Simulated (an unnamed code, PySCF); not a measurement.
Caution: the highest occupied level lies above zero, so the state may not be bound. This triplet is an excited state, 1.74 eV above the relaxed singlet at the level frozen-core CCSD(T)/aug-cc-pVTZ // PBE0-D3(BJ)/def2-TZVPD (unnamed code).

H$_{2}$AlFN, SMILES `[NH2][Al-][F]` (excited triplet) (charge -1, multiplicity 3)

Level of theory: PBE0-D3(BJ)/def2-TZVPD run with PySCF.

```
Property                                                        Value
-----------------------------  --------------------------------------
highest occupied spin orbital                                 1.86 eV
total energy                                             -10832.60 eV
cost                           about 50 core-seconds (a rough figure)
```

```xyz
5

N     -0.6975     0.1734    -0.1156
Al     0.9303    -0.4899     0.4742
F      2.3184     0.0394    -0.3781
H     -1.2028     0.7727     0.5219
H     -1.3484    -0.4956    -0.5025
```
Charge -1, spin multiplicity 3.
